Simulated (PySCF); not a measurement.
Gas-phase reaction: C₄H₈ (isobutene) + 4 CH₄ = 4 C₂H₆

Energies from PySCF, thermal terms from the rigid-rotor harmonic-oscillator model, ideal gas at 1 bar. Table values come from the NASA 1993 polynomials. † marks an energy on the PBE0/def2-TZVP geometry and frequencies; other levels use their own. All species are closed-shell singlets.

BLYP/def2-TZVP† gives ΔH°(298 K) = -2.1 kJ.

Q: What does PBE0/def2-TZVP give, and where does the table lie?

A: PBE0/def2-TZVP: -41.7 kJ. Table: -19.9 kJ.
